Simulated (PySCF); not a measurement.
Gas-phase reaction: 2 GeHCl₃ + 2 H ⇌ 2 GeH₂ + 3 Cl₂

Computed with PySCF (xtb for GFN2) and rigid-rotor harmonic-oscillator thermochemistry at 1 bar. † marks an energy on the PBE0/def2-TZVP geometry and frequencies; other levels use their own. MP2 freezes the core. 6-31G* has spherical d functions here. Open shells (unrestricted): H (multiplicity 2); the rest are closed-shell singlets. GFN2 has no spin-polarisation term. B3LYP is the form with VWN-RPA correlation. Ge: all electrons, no relativistic terms. GeH₂: computed as isolated molecules; such fragments, hydroxides, amides, oligomers or adducts are transient or little studied in the gas. MP2 isn't extrapolated to the basis-set limit; its ΔH°(298 K) is 967.3 kJ in def2-SVP and 934.7 kJ in def2-TZVPP. The harmonic model lacks anharmonicity and excited electronic states, which grow with temperature; levels with a mode under 35 cm⁻¹ are left out.

```json
[
 {"level": "B3LYP/6-31G*", "ΔE electronic, kJ": "745", "ΔH°(298 K), kJ": "748", "ΔS°(298 K), J/K": "220", "ΔG°(800 K), kJ": "582"},
 {"level": "BLYP/def2-TZVP†", "ΔE electronic, kJ": "659", "ΔH°(298 K), kJ": "661", "ΔS°(298 K), J/K": "220", "ΔG°(800 K), kJ": "496"},
 {"level": "GFN2-xTB", "ΔE electronic, kJ": "461", "ΔH°(298 K), kJ": "464", "ΔS°(298 K), J/K": "206", "ΔG°(800 K), kJ": "310"},
 {"level": "M06-2X/def2-TZVP†", "ΔE electronic, kJ": "850", "ΔH°(298 K), kJ": "853", "ΔS°(298 K), J/K": "220", "ΔG°(800 K), kJ": "687"},
 {"level": "MP2/def2-SVP†", "ΔE electronic, kJ": "965", "ΔH°(298 K), kJ": "967", "ΔS°(298 K), J/K": "220", "ΔG°(800 K), kJ": "802"},
 {"level": "PBE/def2-SVP", "ΔE electronic, kJ": "815", "ΔH°(298 K), kJ": "817", "ΔS°(298 K), J/K": "220", "ΔG°(800 K), kJ": "651"},
 {"level": "PBE/def2-TZVP†", "ΔE electronic, kJ": "755", "ΔH°(298 K), kJ": "758", "ΔS°(298 K), J/K": "220", "ΔG°(800 K), kJ": "592"}
]
```
ΔH° is lowest at GFN2-xTB and highest at MP2/def2-SVP†. No reference value is set beside these.
